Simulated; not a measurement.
Species: CH3BrSi, SMILES `C=[SiH]Br` (charge 0, multiplicity 1).

Question: Give a relaxed geometry from PBE0-D3(BJ)/def2-TZVP.

Answer: the end point of this relaxation (outside a Z-matrix the atoms follow the SMILES, hydrogens last).
Cartesian coordinates (Å) in one orientation:
```xyz
6

C     -0.919     0.142    -0.382
Si     0.644     0.065     0.257
Br     1.647    -1.808     0.790
H     -1.532    -0.730    -0.573
H     -1.351     1.107    -0.622
H      1.510     1.225     0.530
```
